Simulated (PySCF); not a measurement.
Gas-phase reaction: 2 GeH4 + 2 GeCl3 → 2 GeHCl3 + Ge2H6

Computed with PySCF and rigid-rotor harmonic-oscillator thermochemistry at 1 bar. † marks an energy on the PBE0/def2-TZVP geometry and frequencies; other levels use their own. MP2 and CCSD(T) freeze the core. 6-31G* has spherical d functions here. Open shells (unrestricted): GeCl3 (multiplicity 2); the rest are closed-shell singlets. Ge: all electrons, no relativistic terms. GeCl3: computed as isolated molecules; such fragments, hydroxides, amides, oligomers or adducts are transient or little studied in the gas. MP2 isn't extrapolated to the basis-set limit; its ΔH°(298 K) is -266.9 kJ in def2-SVP and -280.3 kJ in def2-TZVPP. CCSD(T) isn't extrapolated to the basis-set limit. The harmonic model lacks anharmonicity and excited electronic states, which grow with temperature; levels with a mode under 35 cm⁻¹ are left out. Internal rotation in Ge2H6 is treated as a harmonic vibration of one conformer, which makes the entropy rough.

```csv
level,"ΔE electronic, kJ","ΔH°(298 K), kJ","ΔS°(298 K), J/K","ΔG°(1800 K), kJ"
BLYP/def2-TZVP†,-184,-178,-148,63
CCSD(T)/def2-SVP†,-261,-255,-148,-13
HF/6-31G*,-205,-197,-148,46
HF/def2-TZVP†,-202,-196,-148,46
MP2/def2-SVP†,-273,-267,-148,-25
PBE0/def2-QZVP†,-243,-236,-148,5
ωB97X-V/def2-TZVP†,-272,-266,-148,-25
```
ΔH° is lowest at MP2/def2-SVP† and highest at BLYP/def2-TZVP†. No reference value is set beside these.
